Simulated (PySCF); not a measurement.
Gas-phase reaction: H3SiCCH + 2 Si2C ⇌ 5 Si + 4 CH

Computed with PySCF (xtb for GFN2) and rigid-rotor harmonic-oscillator thermochemistry at 1 bar. S°(298 K) at PBE0/def2-TZVP differs from the NASA 1993 table for Si2C (+23 J/mol/K); whether the harmonic model or the table's entry is off was not settled. † marks an energy on the PBE0/def2-TZVP geometry and frequencies; other levels use their own. 6-31G* has spherical d functions here. Open shells (unrestricted): Si (multiplicity 3, electronic degeneracy 9), CH (multiplicity 2, electronic degeneracy 4); the rest are closed-shell singlets. GFN2 has no spin-polarisation term. Spin-orbit splitting is ignored; it lowers the true energy and changes the entropy of Si, CH. B3LYP is the form with VWN-RPA correlation. The harmonic model lacks anharmonicity and excited electronic states, which grow with temperature; levels with a mode under 35 cm⁻¹ are left out. Warning, point group unlike the PBE0 one: Si2C (B3LYP/6-31G*, GFN2-xTB). Warning, spin contamination: CH (B3LYP/def2-TZVP†, BLYP/def2-TZVP†, PBE/def2-SVP, PBE0/def2-QZVP†, PBE0/def2-SVP†, PBE0/def2-TZVP, r2SCAN/def2-TZVP†, LDA/def2-TZVP†, ωB97M-V/def2-TZVP†).

```csv
level,"ΔE electronic, kJ","ΔH°(298 K), kJ","ΔS°(298 K), J/K","ΔG°(800 K), kJ"
B3LYP/6-31G*,3218,3170,794,2527
B3LYP/def2-TZVP†,3250,3205,776,2573
BLYP/def2-TZVP†,3275,3230,776,2598
GFN2-xTB,3717,3671,777,3043
PBE/def2-SVP,3431,3387,765,2766
PBE0/def2-QZVP†,3310,3265,776,2633
PBE0/def2-SVP†,3301,3256,776,2624
PBE0/def2-TZVP,3309,3264,776,2632
r2SCAN/def2-TZVP†,3337,3292,776,2660
LDA/def2-TZVP†,3885,3840,776,3208
ωB97M-V/def2-TZVP†,3361,3315,776,2684
```
ΔH° is lowest at B3LYP/6-31G* and highest at LDA/def2-TZVP†. No reference value is set beside these.
